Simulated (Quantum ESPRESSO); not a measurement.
Input and output of a self-consistent single point for GaSb (F-43m, 2 atoms in the cell) (Quantum ESPRESSO)

Method of the run: PBE, PSlibrary PAW (PBE) pseudopotentials (plane waves; Quantum ESPRESSO).

Input:

```fortran
&CONTROL
    calculation = 'scf',
    prefix = 'pwscf',
    outdir = './work',
    pseudo_dir = './',
    tprnfor = .true.,
    tstress = .true.,
/
&SYSTEM
    ibrav = 0,
    nat = 2,
    ntyp = 2,
    ecutwfc = 70,
    ecutrho = 420,
    occupations = 'smearing',
    smearing = 'gauss',
    degauss = 0.0073499,
/
&ELECTRONS
    conv_thr = 1e-10,
/
ATOMIC_SPECIES
Ga    69.7230  Ga.pbe-dn-kjpaw_psl.1.0.0.UPF
Sb   121.7600  Sb.pbe-n-kjpaw_psl.1.0.0.UPF
ATOMIC_POSITIONS {crystal}
Ga    0.0000000000    0.0000000000    0.0000000000
Sb    0.7500000000    0.7500000000    0.7500000000
K_POINTS {automatic}
9 9 9  0 0 0
CELL_PARAMETERS {angstrom}
   0.0000000000     3.0557170000     3.0557170000
   3.0557170000     0.0000000000     3.0557170000
   3.0557170000     3.0557170000     0.0000000000
```

Log, with long lists cut:

```
     file Ga.pbe-dn-kjpaw_psl.1.0.0.UPF: wavefunction(s)  4S renormalized
     file Sb.pbe-n-kjpaw_psl.1.0.0.UPF: wavefunction(s)  5S renormalized
     Message from routine setup:
     using ibrav=0 with symmetry is DISCOURAGED, use correct ibrav instead
     G-vector sticks info
     --------------------
     sticks:   dense  smooth     PW     G-vecs:    dense   smooth      PW
     Sum        1921    1285    379                55849    30467    4909

     bravais-lattice index     =            0
     lattice parameter (alat)  =       8.1663  a.u.
     unit-cell volume          =     385.0933 (a.u.)^3
     number of atoms/cell      =            2
     number of atomic types    =            2
     number of electrons       =        18.00
     number of Kohn-Sham states=           13
     kinetic-energy cutoff     =      70.0000  Ry
     charge density cutoff     =     420.0000  Ry
     scf convergence threshold =      1.0E-10
     mixing beta               =       0.7000
     number of iterations used =            8  plain     mixing
     Exchange-correlation= SLA  PW   PBX  PBC
                           (   1   4   3   4   0   0   0)

     crystal axes: (cart. coord. in units of alat)
               a(1) = (   0.000000   0.707107   0.707107 )
               a(2) = (   0.707107   0.000000   0.707107 )
               a(3) = (   0.707107   0.707107   0.000000 )

     reciprocal axes: (cart. coord. in units 2 pi/alat)
               b(1) = ( -0.707107  0.707107  0.707107 )
               b(2) = (  0.707107 -0.707107  0.707107 )
               b(3) = (  0.707107  0.707107 -0.707107 )

     ./Ga.pbe-dn-kjpaw_psl.1.0.0.UPF
     Pseudo is Projector augmented-wave + core cor, Zval = 13.0
     Shape of augmentation charge: PSQ
     Using radial grid of 1205 points,  6 beta functions with:
     Q(r) pseudized with 0 coefficients

     ./Sb.pbe-n-kjpaw_psl.1.0.0.UPF
     Pseudo is Projector augmented-wave + core cor, Zval =  5.0
     Shape of augmentation charge: PSQ
     Using radial grid of 1243 points,  6 beta functions with:
     Q(r) pseudized with 0 coefficients

     atomic species   valence    mass     pseudopotential
     Ga               13.00    69.72300     Ga( 1.00)
     Sb                5.00   121.76000     Sb( 1.00)

     24 Sym. Ops. (no inversion) found

   Cartesian axes

     site n.     atom                  positions (alat units)
         1        Ga     tau(   1) = (   0.0000000   0.0000000   0.0000000  )
         2        Sb     tau(   2) = (   1.0606602   1.0606602   1.0606602  )

     number of k points=    35  Gaussian smearing, width (Ry)=  0.0073
                       cart. coord. in units 2pi/alat
        k(    1) = (   0.0000000   0.0000000   0.0000000), wk =   0.0027435
        k(    2) = (   0.0785674   0.0785674  -0.0785674), wk =   0.0219479
        k(    3) = (   0.1571348   0.1571348  -0.1571348), wk =   0.0219479
   [... 32 lines left out ...]

     Dense  grid:    55849 G-vectors     FFT dimensions: (  54,  54,  54)

     Smooth grid:    30467 G-vectors     FFT dimensions: (  45,  45,  45)

     Initial potential from superposition of free atoms

     starting charge      17.9965, renormalised to      18.0000

     Self-consistent Calculation

     iteration #  1     ecut=    70.00 Ry     beta= 0.70
     Davidson diagonalization with overlap
     ethr =  1.00E-02,  avg # of iterations =  3.8

     Threshold (ethr) on eigenvalues was too large:
     Diagonalizing with lowered threshold

     Davidson diagonalization with overlap
     ethr =  1.09E-04,  avg # of iterations =  9.1

     total energy              =    -625.60947753 Ry
     estimated scf accuracy    <       0.02637702 Ry

     iteration #  2     ecut=    70.00 Ry     beta= 0.70
     Davidson diagonalization with overlap
     ethr =  1.47E-04,  avg # of iterations =  2.0

     total energy              =    -625.61164916 Ry
     estimated scf accuracy    <       0.00255970 Ry

     iteration #  3     ecut=    70.00 Ry     beta= 0.70
     Davidson diagonalization with overlap
     ethr =  1.42E-05,  avg # of iterations =  7.3

     total energy              =    -625.61371886 Ry
     estimated scf accuracy    <       0.00079446 Ry

   [... 15 blocks of this kind left out ...]

     iteration # 19     ecut=    70.00 Ry     beta= 0.70
     Davidson diagonalization with overlap
     ethr =  6.18E-13,  avg # of iterations =  1.0

     total energy              =    -625.61397815 Ry
     estimated scf accuracy    <          1.1E-10 Ry

     iteration # 20     ecut=    70.00 Ry     beta= 0.70
     Davidson diagonalization with overlap
     ethr =  6.18E-13,  avg # of iterations =  1.0

     End of self-consistent calculation

          k = 0.0000 0.0000 0.0000 (  3839 PWs)   bands (ev):

    -8.9831  -8.9831  -8.9831  -8.9334  -8.9334  -5.4676   6.0283   6.0283
     6.0283   6.1080   8.8113   8.8113   8.8113

          k = 0.0786 0.0786-0.0786 (  3779 PWs)   bands (ev):

    -8.9864  -8.9816  -8.9816  -8.9335  -8.9335  -5.3405   4.2614   5.8204
     5.8204   7.0651   9.0985   9.0985   9.3221

   [... 33 blocks of this kind left out ...]

     the Fermi energy is     6.1007 ev

!    total energy              =    -625.61397815 Ry
     estimated scf accuracy    <          2.9E-11 Ry
     smearing contrib. (-TS)   =      -0.00001580 Ry
     internal energy E=F+TS    =    -625.61396235 Ry

     The total energy is F=E-TS. E is the sum of the following terms:
     one-electron contribution =    -129.16135585 Ry
     hartree contribution      =      79.44759738 Ry
     xc contribution           =     -50.38973150 Ry
     ewald contribution        =     -86.04384650 Ry
     one-center paw contrib.   =    -439.46662587 Ry

     convergence has been achieved in  20 iterations

     Forces acting on atoms (cartesian axes, Ry/au):

     atom    1 type  1   force =     0.00000000    0.00000000   -0.00000000
     atom    2 type  2   force =     0.00000000    0.00000000    0.00000000

     Total force =     0.000000     Total SCF correction =     0.000000

          total   stress  (Ry/bohr**3)                   (kbar)     P=       24.22
   0.00016462   0.00000000  -0.00000000           24.22        0.00       -0.00
   0.00000000   0.00016462   0.00000000            0.00       24.22        0.00
   0.00000000   0.00000000   0.00016462            0.00        0.00       24.22

   JOB DONE.
```

The run converged in 20 iterations.

The starting cell comes from a database of computed structures (which also holds hypothetical and non-ambient phases and stackings), without a prior relaxation at this level. Its lattice was rescaled by a random factor within 2.5 % of one. The run gives no clean gap (levels at the Fermi energy touch, overlap or are partly filled at this smearing), which alone does not show that the compound is a metal.

Cost on one core of a shared machine: roughly 70 s.
